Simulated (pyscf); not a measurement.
# Routes from H₃Si–SH + silanol (HO–SiH₃)

Candidate steps break at most two bonds and form at most two. Each was searched with GFN2-xTB (tblite) first. Structures and frequencies: ωB97X-D3(BJ)/def2-SVP in PySCF. Energies: ωB97M-D3(BJ)/def2-TZVP, kcal/mol, from the separated reactants, singlet surface; ΔG‡ with ideal gas, 1 atm, RRHO with modes under 100 cm⁻¹ raised to 100, one conformer, R ln 2 for chiral ones without a mode under 150 cm⁻¹.

| products | type | ΔE‡ | ΔE | ΔG‡ 298 K | ΔG‡ 900 K | ν‡ (cm⁻¹) |
|---|---|---|---|---|---|---|
| H₃Si–O–SiH₃ + H₂S | four-centre exchange | 21.0 | -12.0 | 32.8 | 57.5 | 281i |
| H₃Si–S–SiH₃ + H₂O | four-centre exchange | 26.8 | +6.4 | 40.0 | 64.4 | 276i |

Row 1: On the reactant side the descent ends in a complex (not fully relaxed), 5.0 kcal/mol under the separated species and 25.7 kcal/mol under the saddle at ωB97X-D3(BJ)/def2-TZVP. Row 2: On the reactant side the descent ends in a complex (not fully relaxed), 4.6 kcal/mol under the separated species and 29.7 kcal/mol under the saddle at ωB97X-D3(BJ)/def2-TZVP. 

Plain bond fissions and candidates not yet searched are not listed, and one of them may be faster. Each barrier is that of the saddle found; lower ones may exist.
